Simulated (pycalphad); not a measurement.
## Effect of Sn content in Zn-Sn

CALPHAD calculation (pycalphad, COST 507 light-alloy database (1999)), 1 atm. These are 1990s assessments: newer ones move some temperatures and phases. Amounts are mole fractions of atoms.

Question: One of these alloys has its liquidus at 227 °C, its solidus at 199 °C, and holds bct (Sn) 0.82, hcp (Zn) 0.18 at 27 °C. Which?
A. Zn-54.3Sn (at.%)
B. Zn-27.15Sn (at.%)
C. Zn-81.45Sn (at.%)

Answer: C, Zn-81.45Sn (at.%). The others: Zn-27.15Sn (at.%), liquidus 367, solidus 199; Zn-54.3Sn (at.%), liquidus 324, solidus 199
